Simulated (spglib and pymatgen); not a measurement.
VSi2 structure problem

Space group P6₂22 (No. 180); a = 4.5348 Å, b = 4.5348 Å, c = 6.3189 Å, α = 90.00°, β = 90.00°, γ = 120.00°

```csv
atom,site,symmetry,x,y,z
V,3d,222,0.5000,0.0000,0.5000
Si,6j,..2,0.3250,0.1625,0.1667
```

Problem. List the strongest reflections for Cu Kα radiation (λ = 1.54184 Å).

Solution. Simulated powder pattern, Cu Kα, λ = 1.54184 Å (kinematic, ideal powder, no thermal factors, no anomalous dispersion; the 30 strongest lines at most, above 1 %, up to 2θ = 90°):

```
2θ (°)  d (Å)  I/Imax (%)         hkl
------  -----  ----------  ----------
22.64   3.927         1.5  (1 0 -1 0)
26.73   3.336          16  (1 0 -1 1)
36.50   2.462         6.8  (1 0 -1 2)
39.75   2.267          15  (1 1 -2 0)
42.35   2.134         100  (1 1 -2 1)
42.94   2.106          36      (0003)
46.23   1.964         3.4  (2 0 -2 0)
49.48   1.842          62  (1 1 -2 2)
59.94   1.543         8.4  (1 1 -2 3)
64.48   1.445         1.6  (2 1 -3 1)
64.92   1.436         1.9  (2 0 -2 3)
70.03   1.343         1.1  (2 1 -3 2)
72.16   1.309         2.4  (3 0 -3 0)
72.99   1.296          18  (1 1 -2 4)
73.94   1.282          17  (3 0 -3 1)
79.20   1.209          14  (3 0 -3 2)
85.69   1.134          13  (2 2 -4 0)
87.80   1.112         2.8  (3 0 -3 3)
88.59   1.104          11  (1 1 -2 5)
```

The structure is the DFT-relaxed one (GGA, GGA+U or r2SCAN) of Materials Project entry mp-10711. (spglib and pymatgen; tolerance 0.01 Å.)
